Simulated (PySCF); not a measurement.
C₄H₁₃ClSi₂, SMILES C[SiH](C)CC[SiH2]Cl (GFN2-xTB optimised geometry):

```
20

Si    -0.471     0.780     0.000
Cl    -1.077    -0.108    -1.710
C     -1.145    -0.213     1.475
C     -0.657    -1.665     1.492
Si    -1.344    -2.665     2.967
C     -3.245    -2.711     2.886
C     -0.656    -4.436     2.897
H      0.991     0.780     0.000
H     -0.991     2.146     0.000
H     -2.237    -0.206     1.457
H     -0.854     0.272     2.408
H      0.434    -1.674     1.519
H     -0.942    -2.146     0.554
H     -0.921    -2.013     4.222
H     -3.655    -3.348     3.664
H     -3.674    -1.722     3.018
H     -3.594    -3.095     1.931
H     -1.020    -5.028     3.731
H      0.429    -4.442     2.941
H     -0.949    -4.943     1.982
```

Calculation: PBE0/def2-SVP (PySCF).

### Question
What are the frontier orbital energies and the dipole moment?

### Answer
HOMO-2 -8.67 eV, HOMO-1 -8.61 eV, HOMO -7.66 eV, LUMO 0.97 eV, LUMO+1 1.29 eV; dipole moment 1.29 D.

On the same geometry PBE/def2-SVP run with PySCF 2.14.0 gives HOMO-2 -7.27 eV, HOMO-1 -7.24 eV, HOMO -6.40 eV, LUMO 0.08 eV, LUMO+1 0.45 eV; dipole moment 1.20 D.

Meta-Löwdin charges at PBE0/def2-SVP: Si1 0.67, Cl2 -0.29, C3 -0.40, C4 -0.41, Si5 0.76, C6 -0.55, C7 -0.55, H8 -0.11, H9 -0.11, H10 0.11, H11 0.11, H12 0.10, H13 0.10, H14 -0.12, H15 0.12, H16 0.11, H17 0.11, H18 0.11, H19 0.11, H20 0.11.
